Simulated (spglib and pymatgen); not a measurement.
# La3TiBeS7: one structure

A powder of La3TiBeS7 is hexagonal.

Simulated powder pattern, Co Kα, λ = 1.79026 Å (kinematic, ideal powder, no thermal factors, no anomalous dispersion; the 18 strongest lines at most, above 1 %, up to 2θ = 90°):

```
2θ (°)  I/Imax (%)
------  ----------
21.16           86
26.81           72
29.26          100
30.73           97
35.68           41
35.84           25
39.46           80
41.37           35
42.33           34
43.08           41
46.22           83
47.92           78
54.64           34
55.14           33
56.64           23
57.90           38
71.75           24
84.83           21
```

**Question.** Assign Miller indices and find the cell.

**Answer.** Centring P, a = b = 10.3207 Å, c = 5.8181 Å, α = β = 90.00°, γ = 120.00°. Lines: 21.16° (1 0 -1 1), 26.81° (1 1 -2 1), 29.26° (2 0 -2 1), 30.73° (1 2 -3 0)+(2 1 -3 0), 35.68° (2 1 -3 1)+(1 2 -3 1), 35.84° (0002), 39.46° (3 0 -3 1), 41.37° (1 1 -2 2), 42.33° (1 3 -4 0)+(3 1 -4 0), 43.08° (2 0 -2 2), 46.22° (3 1 -4 1)+(1 3 -4 1), 47.92° (1 2 -3 2)+(2 1 -3 2), 54.64° (4 1 -5 0)+(1 4 -5 0), 55.14° (3 2 -5 1)+(2 3 -5 1), 56.64° (3 1 -4 2)+(1 3 -4 2), 57.90° (1 4 -5 1)+(4 1 -5 1), 71.75° (3 1 -4 3)+(1 3 -4 3), 84.83° (6 1 -7 1)+(1 6 -7 1). The structure behind the pattern has space group P6₃ (No. 173); the lines alone need not fix it.

Structure: Materials Project mp-1191420, relaxed with DFT. (spglib and pymatgen; tolerance 0.01 Å.)
